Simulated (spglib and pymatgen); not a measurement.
A powder of PrY3 is hexagonal.

Simulated powder pattern, Co Kα, λ = 1.79026 Å (kinematic, ideal powder, no thermal factors, no anomalous dispersion; the 18 strongest lines at most, above 1 %, up to 2θ = 90°):

```tsv
2θ (°)	I/Imax (%)
16.10	1.1
23.80	4.9
28.07	2.0
32.53	24
35.23	26
37.12	100
45.64	1.1
47.18	1.2
48.70	16
58.04	19
64.47	20
68.13	2.9
69.75	22
70.93	16
74.49	3.0
79.09	3.9
83.65	3.4
```

### Question
Assign Miller indices and find the cell.

### Answer
Centring P, a = b = 7.381 Å, c = 5.916 Å, α = β = 90.00°, γ = 120.00°. Lines: 16.10° (1 0 -1 0), 23.80° (1 0 -1 1), 28.07° (1 1 -2 0), 32.53° (2 0 -2 0), 35.23° (0002), 37.12° (2 0 -2 1), 45.64° (1 1 -2 2), 47.18° (2 1 -3 1), 48.70° (2 0 -2 2), 58.04° (2 2 -4 0), 64.47° (2 0 -2 3), 68.13° (4 0 -4 0), 69.75° (2 2 -4 2), 70.93° (4 0 -4 1), 74.49° (0004), 79.09° (4 0 -4 2), 83.65° (2 0 -2 4). The structure behind the pattern has space group P6₃/mmc (No. 194); the lines alone need not fix it.

Structure: Materials Project mp-1186784, relaxed with DFT. Worked out with spglib and pymatgen to 0.01 Å.
